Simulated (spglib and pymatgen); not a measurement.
NaTmO$_{2}$ in I4₁/amd

Space group I4₁/amd, origin choice 1 (No. 141); a = b = 4.527 Å, c = 9.975 Å, α = β = γ = 90.00°

```csv
atom,site,symmetry,x,y,z
Na,4b,-4m2,0.0000,0.0000,0.5000
Tm,4a,-4m2,0.0000,0.0000,0.0000
O,8e,2mm.,0.0000,0.0000,0.2233
```

In the conventional cell, repeated periodically, the O atom at (0.0000, 0.0000, 0.2233) of the first cell is removed; no atom relaxes.

### Question
What space group results, and how do the sites split?

### Answer
Orthorhombic, point group mm2 (order 4, from 16), Pearson symbol oP15. (No energy is implied.) Sites in one of the equivalent settings:

Space group Pmm2 (No. 25); a = b = 4.527 Å, c = 9.975 Å, α = β = γ = 90.00°

| atom | site | symmetry | x | y | z |
|---|---|---|---|---|---|
| Na | 1c | mm2 | 0.5000 | 0.0000 | 0.2500 |
| Na | 1d | mm2 | 0.5000 | 0.5000 | 0.0000 |
| Tm | 1b | mm2 | 0.0000 | 0.5000 | 0.2500 |
| Tm | 1a | mm2 | 0.0000 | 0.0000 | 0.0000 |
| O | 1b | mm2 | 0.0000 | 0.5000 | 0.4733 |
| O | 1d | mm2 | 0.5000 | 0.5000 | 0.2767 |
| O | 1b | mm2 | 0.0000 | 0.5000 | 0.0267 |
| Na | 1b | mm2 | 0.0000 | 0.5000 | 0.7500 |
| Na | 1a | mm2 | 0.0000 | 0.0000 | 0.5000 |
| Tm | 1c | mm2 | 0.5000 | 0.0000 | 0.7500 |
| Tm | 1d | mm2 | 0.5000 | 0.5000 | 0.5000 |
| O | 1c | mm2 | 0.5000 | 0.0000 | 0.9733 |
| O | 1d | mm2 | 0.5000 | 0.5000 | 0.7233 |
| O | 1a | mm2 | 0.0000 | 0.0000 | 0.7767 |
| O | 1c | mm2 | 0.5000 | 0.0000 | 0.5267 |

Structure: Materials Project mp-754334, relaxed with DFT. By spglib and pymatgen, symprec 0.01 Å.
